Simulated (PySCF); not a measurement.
Gas-phase reaction: Ge₂O₂ + 2 H₂O + 4 OH → 2 Ge(OH)₄

Method: PySCF energies plus ideal-gas RRHO corrections (1 bar). † marks an energy on the PBE0/def2-TZVP geometry and frequencies. MP2 freezes the core. Open shells (unrestricted): OH (multiplicity 2, electronic degeneracy 4); the rest are closed-shell singlets. Spin-orbit splitting is ignored; it lowers the true energy and changes the entropy of OH. Ge: all electrons, no relativistic terms. Ge₂O₂, Ge(OH)₄: computed as isolated molecules; such fragments, hydroxides, amides, oligomers or adducts are transient or little studied in the gas. MP2 isn't extrapolated to the basis-set limit; its ΔH°(298 K) is -1479.3 kJ in def2-SVP and -1528.4 kJ in def2-TZVPP. The harmonic model lacks anharmonicity and excited electronic states, which grow with temperature; levels with a mode under 35 cm⁻¹ are left out. Internal rotation in Ge(OH)₄ is treated as a harmonic vibration of one conformer, which makes the entropy rough.

ΔH° and ΔS° at 298 K: M06-2X/def2-TZVP† -1505 kJ, -706 J/K; MP2/def2-TZVPP† -1528 kJ, -706 J/K; PBE/def2-TZVP† -1381 kJ, -706 J/K; PBE0/def2-SVP† -1407 kJ, -706 J/K.

With the heat capacities included, give log10 K (1 bar) at 1000, 1400, 1600, 1800, 2500 K from M06-2X/def2-TZVP†, MP2/def2-TZVPP†, PBE/def2-TZVP†, PBE0/def2-SVP†.


```
T (K)  M06-2X/def2-TZVP†  MP2/def2-TZVPP†  PBE/def2-TZVP†  PBE0/def2-SVP†
-----  -----------------  ---------------  --------------  --------------
1000                42.4             43.6            35.9            37.3
1400                20.5             21.4            15.9            16.8
1600                13.7             14.5             9.7            10.5
1800                 8.5              9.2             5.0             5.7
2500                -2.9             -2.4            -5.5            -4.9
```
